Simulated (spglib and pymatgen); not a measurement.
Space group Pm-3m (No. 221); a = 4.793 Å, b = 4.793 Å, c = 4.793 Å, α = 90.00°, β = 90.00°, γ = 90.00°

```tsv
atom	site	symmetry	x	y	z
Y	3c	4/mm.m	0.0000	0.5000	0.5000
Al	1a	m-3m	0.0000	0.0000	0.0000
```

Problem. List all atoms of the conventional cell.

Solution. 4 atoms, in fractional coordinates:

```json
[
 {"atom": "Y", "x": "0.0000", "y": "0.5000", "z": "0.5000"},
 {"atom": "Y", "x": "0.5000", "y": "0.0000", "z": "0.5000"},
 {"atom": "Y", "x": "0.5000", "y": "0.5000", "z": "0.0000"},
 {"atom": "Al", "x": "0.0000", "y": "0.0000", "z": "0.0000"}
]
```

The structure is the DFT-relaxed one (GGA, GGA+U or r2SCAN) of Materials Project entry mp-30338. By spglib and pymatgen, symprec 0.01 Å.
